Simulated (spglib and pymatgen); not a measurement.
```
CELL_PARAMETERS angstrom
      9.84253     0.00000     0.00000
      0.00000     4.79101     0.00000
      0.00000     0.00000    19.16223
ATOMIC_POSITIONS crystal
  Ba 0.91767 0.75000 0.28734
  Ba 0.08233 0.25000 0.71266
  Ba 0.58233 0.25000 0.78734
  Ba 0.41767 0.75000 0.21266
  Ba 0.74965 0.25000 0.04141
  Ba 0.25035 0.75000 0.95859
  Ba 0.75035 0.75000 0.54141
  Ba 0.24965 0.25000 0.45859
  Mn 0.63241 0.25000 0.36430
  Mn 0.36759 0.75000 0.63570
  Mn 0.86759 0.75000 0.86430
  Mn 0.13241 0.25000 0.13570
  Te 0.49921 0.25000 0.60129
  Te 0.50079 0.75000 0.39871
  Te 0.00079 0.75000 0.10129
  Te 0.99921 0.25000 0.89871
  Te 0.18318 0.25000 0.27559
  Te 0.81682 0.75000 0.72441
  Te 0.31682 0.75000 0.77559
  Te 0.68318 0.25000 0.22441
  Te 0.62127 0.75000 0.92837
  Te 0.37873 0.25000 0.07163
  Te 0.87873 0.25000 0.42837
  Te 0.12127 0.75000 0.57163
```

**Question.** Write the same structure as an XYZ file.

**Answer.** 
```xyz
24
Lattice="9.8425 0.0000 0.0000 0.0000 4.7910 0.0000 0.0000 0.0000 19.1622" Properties=species:S:1:pos:R:3 pbc="T T T"
Ba     9.0322     3.5933     5.5061
Ba     0.8103     1.1978    13.6562
Ba     5.7316     1.1978    15.0872
Ba     4.1109     3.5933     4.0750
Ba     7.3785     1.1978     0.7935
Ba     2.4641     3.5933    18.3687
Ba     7.3853     3.5933    10.3746
Ba     2.4572     1.1978     8.7876
Mn     6.2245     1.1978     6.9808
Mn     3.6180     3.5933    12.1814
Mn     8.5393     3.5933    16.5619
Mn     1.3032     1.1978     2.6003
Te     4.9135     1.1978    11.5221
Te     4.9290     3.5933     7.6402
Te     0.0078     3.5933     1.9409
Te     9.8348     1.1978    17.2213
Te     1.8030     1.1978     5.2809
Te     8.0396     3.5933    13.8813
Te     3.1183     3.5933    14.8620
Te     6.7242     1.1978     4.3002
Te     6.1149     3.5933    17.7896
Te     3.7277     1.1978     1.3726
Te     8.6489     1.1978     8.2085
Te     1.1936     3.5933    10.9537
```

Structure: Materials Project mp-16905, relaxed with DFT. By spglib and pymatgen, symprec 0.01 Å.
